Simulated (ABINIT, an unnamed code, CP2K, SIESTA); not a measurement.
# Code comparison for KCl (P1, 2 atoms in the cell)

Band-structure calculation.

```
CELL_PARAMETERS angstrom
      0.00000     3.14187     3.14187
      3.14187     0.00000     3.14187
      3.14187     3.14187     0.00000
ATOMIC_POSITIONS crystal
  K  0.99907 0.99961 0.99974
  Cl 0.50093 0.50039 0.50026
```

Shared settings, as the unnamed code writes them: kpoints.mp_grid.grid = 5 5 5; scf.occupations.method = fixed. Potentials and cutoffs stand in the table.

| code | model | gap along the path (eV) | smallest direct gap (eV) | cutoff |
|---|---|---|---|---|
| CP2K | PBE, GPW, DZVP-MOLOPT-SR-GTH basis, GTH-PBE potentials (GTH_POTENTIALS) | 5.20 | 5.20 | grid 500 Ry |
| SIESTA | GGA PBE, numerical atomic orbitals TZP, PseudoDojo PBE standard norm-conserving potentials (rewritten from UPF to PSML) | 5.06 | 5.06 | grid 400 Ry |
| unnamed code | PBE, default PAW files | 5.20 | 5.20 | 30.9 Ry |
| ABINIT | PBE, norm-conserving pseudopotentials (PseudoDojo nc-sr-05 PBE standard) | 5.20 | 5.20 | 1007 eV |

The spread over the programs that give each value: gap along the path within 0.14 eV; smallest direct gap within 0.14 eV.

CP2K and SIESTA use small atom-centred bases, whose incompleteness enters pressures, forces and empty levels differently from a plane-wave cutoff.

The starting cell comes from a database of computed structures (which also holds hypothetical and non-ambient phases and stackings), without a prior relaxation at this level. Its atoms were displaced at random from the sites of space group no. 225.

Left out of this page: Quantum ESPRESSO, Elk and FLEUR (not drawn, or without a comparable value); GPAW (unsound by tests on forces, stress, charge or solver warnings).

Keys are those of the unnamed code.
